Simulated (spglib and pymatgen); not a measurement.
**Tm$_{2}$V$_{2}$O$_{7}$ in Fd-3m**

Space group Fd-3m, origin choice 1 (No. 227); a = b = c = 9.9091 Å, α = β = γ = 90.00°

```csv
atom,site,symmetry,x,y,z
Tm,16c,.-3m,0.1250,0.1250,0.1250
V,16d,.-3m,0.6250,0.6250,0.6250
O,8a,-43m,0.0000,0.0000,0.0000
O,48f,2.mm,0.0000,0.0000,0.2923
```

**Question.** What layers does a cut along (111) meet, and what is the surface unit cell?

**Answer.** Surface mesh 7.007 Å × 7.007 Å, angle 120.0°, area 42.52 Å². The stacking repeats (up to a lateral shift) every 5.721 Å. Layers (atoms within 0.1 Å grouped), per mesh:

```csv
layer,height (Å),atoms,gap to next (Å)
1,0.00,O3,0.24
2,0.24,O,0.72
3,0.96,Tm3 V,0.72
4,1.67,O,0.24
5,1.91,O3,1.43
6,3.35,O3,0.47
7,3.82,Tm V3,0.47
8,4.29,O3,1.43
```

Coordinates from mp-19036 of the Materials Project (computed, not measured). Worked out with spglib and pymatgen to 0.01 Å.
